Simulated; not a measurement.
# Ge (diamond structure), [110] wires, ended by H, no dimers: depth of the lowest empty level under vacuum against diameter

All values below come from PBE (plane waves to 420 eV, PAW).

Model cells with vacuum, atoms relaxed in the symmetry of the start, period held at the bulk value; no spin polarisation, no spin-orbit coupling. d is the diameter of a cylinder or sphere that holds the atoms under the ending at bulk density. The facets, and so the share of each kind of surface atom, change from size to size. 9 of 13 runs at hand, spread evenly through the series. Cells whose bonds changed on relaxing and cells without a resolved gap or vacuum level, or with an edge level over 85 % on the outer atoms, are not counted.

```csv
cell,d (Å),depth of the lowest empty level under vacuum (eV),fit,residual
Ge13H12,9.85,3.16,3.18,-0.02
Ge14H12,10.23,3.26,3.22,0.04
Ge15H12,10.58,3.25,3.25,0.00
Ge16H12,10.93,3.26,3.28,-0.02
Ge30H20,14.97,3.52,3.53,-0.01
Ge34H20,15.94,3.56,3.57,-0.01
Ge40H20,17.28,3.63,3.62,0.01
Ge44H20,18.13,3.65,3.65,0.00
```

Least squares on these 8 rows with a + b/d gives a = 4.200, b = -10.05; the standard error (residuals over rows less coefficients) is 0.022 eV. It is the least of the forms tried; the others: a + b/d^1.5, 0.024 eV; a + b/d^2, 0.027 eV.

Q: One run of the series is withheld: Ge69H32, d (Å) 22.70. What does the fit predict for it, and what does the run give?

A: The fit gives 3.76 eV; the run gives 3.79 eV. The fit is low by 0.03 eV, within twice its standard error. The row lies beyond the fitted range.
